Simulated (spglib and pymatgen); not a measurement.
# LiEu$_{2}$IrO$_{6}$: one structure

LiEu2IrO6: monoclinic, a = 5.4617 Å, b = 5.8223 Å, c = 9.4153 Å, α = 90.00°, β = 124.88°, γ = 90.00°.

### Question
Give the spacings of the planes (-2 -1 3) and (012) and the angle between them.

### Answer
d(-2 -1 3) = 2.348 Å, d(012) = 3.218 Å, angle between normals 87.8°; both lie in the zone [-5 4 -2].

### Question
Give the spacings of the planes (3 2 -2) and (-1 3 2) and the angle between them.

### Answer
d(3 2 -2) = 1.516 Å, d(-1 3 2) = 1.778 Å, angle between normals 75.5°; both lie in the zone [10 -4 11].

### Question
Give the spacings of the planes (1 -1 0) and (2 3 -2) and the angle between them.

### Answer
d(1 -1 0) = 3.551 Å, d(2 3 -2) = 1.582 Å, angle between normals 97.1°; both lie in the zone [225].

Structure: Materials Project mp-11903, relaxed with DFT. Analysis: spglib and pymatgen, 0.01 Å.
